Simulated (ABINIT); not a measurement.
# Worked example: self-consistent single point of Li₂S (P1, 3 atoms in the cell) in ABINIT

Computed with PBE, norm-conserving pseudopotentials (PseudoDojo nc-sr-05 PBE standard) (plane waves; ABINIT).

The input file:

```
# Li2S, PseudoDojo nc-sr-05 PBE standard
pp_dirpath "./"
pseudos "Li.upf, S.upf"
acell 3*1.0
rprim
         0.0000000000    5.4046167164    5.4046167164
         5.4046167164    0.0000000000    5.4046167164
         5.4046167164    5.4046167164    0.0000000000
natom 3
ntypat 2
znucl 3 16
typat 1 1 2
xcart
         2.5657012661    2.7474044801    2.5172759003
         8.0429236035    7.8922591033    8.0582673103
         0.2006085633    0.1695698495    0.2336902222
ecut 37
ixc 11
occopt 3
tsmear 0.02 eV
nband 11
kptopt 1
ngkpt 5 5 5
nshiftk 1
shiftk 0 0 0
nstep 80
tolvrs 1.0e-12
prtwf 0
prtden 0
enunit 2
```

Output, abridged:

```
 Symmetries : space group P1 (#  1); Bravais aP (primitive triclinic)

 -outvars: echo values of preprocessed input variables --------
            acell      1.0000000000E+00  1.0000000000E+00  1.0000000000E+00 Bohr
             ecut      3.70000000E+01 Hartree
           enunit           2
              ixc          11
         kptrlatt        5    0    0      0    5    0      0    0    5
          kptrlen      3.82164113E+01
            natom           3
            nband          11
            ngfft          45      45      45
             nkpt          63
            nstep          80
             nsym           1
           ntypat           2
           occopt           3
            rprim      0.0000000000E+00  5.4046167164E+00  5.4046167164E+00
                       5.4046167164E+00  0.0000000000E+00  5.4046167164E+00
                       5.4046167164E+00  5.4046167164E+00  0.0000000000E+00
          spgroup           1
           tolvrs      1.00000000E-12
           tsmear      7.34986508E-04 Hartree
            typat      1  1  2
             xred      2.4969200000E-01  2.1607200000E-01  2.5865200000E-01
                       7.3156000000E-01  7.5943700000E-01  7.2872100001E-01
                       1.8748000000E-02  2.4491000000E-02  1.2627000004E-02
            znucl        3.00000   16.00000

== DATASET  1 ==================================================================

 Exchange-correlation functional for the present dataset will be:
  GGA: Perdew-Burke-Ernzerhof functional - ixc=11
 Citation for XC functional:
  J.P.Perdew, K.Burke, M.Ernzerhof, PRL 77, 3865 (1996)

 Real(R)+Recip(G) space primitive vectors, cartesian coordinates (Bohr,Bohr^-1):
 R(1)=  0.0000000  5.4046167  5.4046167  G(1)= -0.0925135  0.0925135  0.0925135
 R(2)=  5.4046167  0.0000000  5.4046167  G(2)=  0.0925135 -0.0925135  0.0925135
 R(3)=  5.4046167  5.4046167  0.0000000  G(3)=  0.0925135  0.0925135 -0.0925135
 Unit cell volume ucvol=  3.1573643E+02 bohr^3
 Angles (23,13,12)=  6.00000000E+01  6.00000000E+01  6.00000000E+01 degrees

 getcut: wavevector=  0.0000  0.0000  0.0000  ngfft=  45  45  45
         ecut(hartree)=     37.000   => boxcut(ratio)=   2.10236

12 -101130 1 -1 1944                          pspcod,pspxc,lmax,lloc,mmax
     nproj     2     2     0

12 -101130 2 -1 1148                          pspcod,pspxc,lmax,lloc,mmax
     nproj     2     2     2

   1.74344494E+02                                ecore*ucvol(ha*bohr**3)

_setup2: Arith. and geom. avg. npw (full set) are    3394.760    3394.748

--- !BeginCycle
solver: {iscf: 7, nstep: 80, nline: 4, wfoptalg: 0, }
tolerances: {tolvrs: 1.00E-12, }
...

     iter   Etot(hartree)      deltaE(h)  residm     vres2
 ETOT  1  -25.524286677261    -2.552E+01 5.552E-02 1.395E+02
 ETOT  2  -25.553708336444    -2.942E-02 1.153E-02 1.641E+01
 ETOT  3  -25.555469194760    -1.761E-03 7.844E-04 4.768E-02
 ETOT  4  -25.555471145692    -1.951E-06 4.103E-04 3.274E-03
 ETOT  5  -25.555471256434    -1.107E-07 2.072E-04 5.720E-04
 ETOT  6  -25.555471271997    -1.556E-08 2.206E-04 2.744E-05
 ETOT  7  -25.555471273095    -1.098E-09 9.911E-05 1.386E-06
 ETOT  8  -25.555471273166    -7.072E-11 8.509E-05 4.668E-08
 ETOT  9  -25.555471273167    -1.357E-12 3.429E-05 2.426E-09
 ETOT 10  -25.555471273167    -9.948E-14 2.517E-05 8.787E-11
 ETOT 11  -25.555471273167     1.670E-13 1.187E-05 1.441E-12
 ETOT 12  -25.555471273167    -1.243E-13 8.477E-06 6.945E-14

 At SCF step   12       vres2   =  6.94E-14 < tolvrs=  1.00E-12 =>converged.

 Cartesian components of stress tensor (hartree/bohr^3)
  sigma(1 1)= -4.07800676E-05  sigma(3 2)= -4.41492719E-05
  sigma(2 2)= -5.30482232E-05  sigma(3 1)= -2.73105511E-05
  sigma(3 3)= -3.64407852E-05  sigma(2 1)= -4.35285096E-05

 ----iterations are completed or convergence reached----

 reduced coordinates (array xred) for    3 atoms
       0.249692000000      0.216072000001      0.258652000004
       0.731560000000      0.759437000000      0.728721000011
       0.018748000000      0.024491000000      0.012627000004
 cartesian forces (eV/Angstrom) at end:
    1      0.50670363537685     0.30175742758283     0.58116267049172
    2      0.07110109689182     0.38682986908163     0.07155837396724
    3     -0.57780473226867    -0.68858729666446    -0.65272104445896
 frms,max,avg= 4.8067372E-01 6.8858730E-01  -9.120E-06 -1.294E-05 -2.716E-06 e/A
 length scales=  1.000000000000  1.000000000000  1.000000000000 bohr
              =  0.529177208590  0.529177208590  0.529177208590 angstroms
 Fermi (or HOMO) energy (hartree) =   0.08157   Average Vxc (hartree)=  -0.30976
 Eigenvalues (hartree) for nkpt=  63  k points:
 kpt#   1, nband= 11, wtk=  0.00800, kpt=  0.0000  0.0000  0.0000 (reduced coord)
  -1.58777   -1.58617   -0.36904    0.02891    0.03071    0.03779    0.18751    0.26434
   0.26861    0.27693    0.43337
      occupation numbers for kpt#   1
   2.00000    2.00000    2.00000    2.00000    2.00000    2.00000    0.00000    0.00000
   0.00000    0.00000    0.00000
 prteigrs : prtvol=0 or 1, do not print more k-points.

 Fermi (or HOMO) energy (eV) =   2.21958   Average Vxc (eV)=  -8.42891
 Eigenvalues (   eV  ) for nkpt=  63  k points:
 kpt#   1, nband= 11, wtk=  0.00800, kpt=  0.0000  0.0000  0.0000 (reduced coord)
 -43.20532  -43.16198  -10.04198    0.78681    0.83555    1.02839    5.10251    7.19305
   7.30929    7.53563   11.79252
 prteigrs : prtvol=0 or 1, do not print more k-points.

--- !EnergyTerms
comment             : Components of total free energy in Hartree
kinetic             :  1.43858199532567E+01
hartree             :  4.88905251650001E+00
xc                  : -6.59122729789152E+00
Ewald energy        : -1.49567561598552E+01
psp_core            :  5.52183646676533E-01
local_psp           : -1.60700960886620E+01
non_local_psp       : -7.76444784319152E+00
internal            : -2.55554712731670E+01
'-kT*entropy'       :  3.76317877059830E-16
total_energy        : -2.55554712731670E+01
total_energy_eV     : -6.95399738537351E+02
band_energy         : -7.14408991511865E+00
...

-Cartesian components of stress tensor (GPa)         [Pressure=  1.2775E+00 GPa]
- sigma(1 1)= -1.19979081E+00  sigma(3 2)= -1.29891621E+00
- sigma(2 2)= -1.56073235E+00  sigma(3 1)= -8.03504019E-01
- sigma(3 3)= -1.07212474E+00  sigma(2 1)= -1.28065275E+00

 Calculation completed.
```

The run converged in 12 iterations.

The starting cell has typed, rounded lattice constants, without a prior relaxation at this level. Its atoms were displaced at random from the sites of space group no. 225. Forces in this geometry exceed 1 eV/Å.

Cost on one core of a shared machine: roughly 3 min.
